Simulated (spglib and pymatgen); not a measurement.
**Eu$_{2}$SeS: one structure**

```yaml
crystal:
  lattice:
    - [2.12451, 1.22658, 6.94745]
    - [-2.12451, 1.22658, 6.94745]
    - [0.00000, -2.45317, 6.94745]
  atoms:
    - { symbol: Eu, position: [0.75330, 0.75330, 0.75330] }
    - { symbol: Eu, position: [0.24670, 0.24670, 0.24670] }
    - { symbol: Se, position: [0.00000, 0.00000, 0.00000] }
    - { symbol: S, position: [0.50000, 0.50000, 0.50000] }
```

### Question
Give the reciprocal lattice vectors (with 2π) and the volume of the Brillouin zone.

### Answer
rows in 1/Å:
```
 1.4787   0.8538   0.3015
-1.4787   0.8538   0.3015
 0.0000  -1.7075   0.3015
```

Zone volume 2.284 Å⁻³.

### Question
Reduce the Γ-centred 6×6×6 Monkhorst–Pack mesh by symmetry and time reversal: how many points are left?

### Answer
32 of 216.

Coordinates from mp-1225299 of the Materials Project (computed, not measured). Analysis: spglib and pymatgen, 0.01 Å.
